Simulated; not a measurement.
Relaxation path of [Si(Me)3(OH)]+ (multiplicity 4). Method: PBE0/def2-TZVP, unrestricted as run.

```xyz
15

C     -0.2513     1.2655    -1.2858
Si    -0.1881     0.1131     0.2088
C     -0.9569    -1.5642    -0.1858
C      1.6530    -0.1192     0.7928
O     -1.1050     0.6638     1.4504
H      0.3187     0.7972    -2.1636
H      0.1833     2.2402    -1.0543
H     -1.2844     1.3802    -1.5984
H     -0.9855    -2.2417     0.7166
H     -0.4565    -2.1065    -0.9738
H     -2.0327    -1.4536    -0.4865
H      2.2473    -0.5633     0.0216
H      2.0734     0.8469     1.1024
H      1.7155    -0.7806     1.6302
H     -0.9308     1.5222     1.8254
```
Charge +1, spin multiplicity 4.

Energy above the end point at the optimiser's evaluations (trial steps that it rejected included):

(evaluation, kcal/mol): (1, 102.65); (4, 48.62); (7, 15.71); (10, 4.58); (14, 0.77); (17, 0.41); (20, 0.18); (23, 0.12); (26, 0.09); (29, 0.07); (33, 0.07); (36, 0.06); (39, 0.05); (42, 0.05); (45, 0.03); (48, 0.01); (52, 0.01); (55, 0.00); (58, 0.00); (61, 0.00)

Distances along the way (Å):

| evaluation | Si2–C4 | C1–Si2 |
|---|---|---|
| 1 | 1.95 | 1.89 |
| 13 | 2.68 | 2.52 |
| 25 | 2.81 | 2.33 |
| 37 | 2.75 | 2.35 |
| 49 | 2.57 | 2.47 |
| 61 | 2.51 | 2.52 |

Outcome: it ends as a complex of CH4OSi + CH3 + CH3 (closest contact Si2···C4 2.5 Å, total charge +1); minimum of the loosely bound pieces (Cs). Which piece holds the charge and spin is not read from the run. Distances between the pieces and their soft modes are only loosely converged. At this level the state lies 94.9 kcal/mol above the end found at multiplicity 2. <S²> = 3.76.
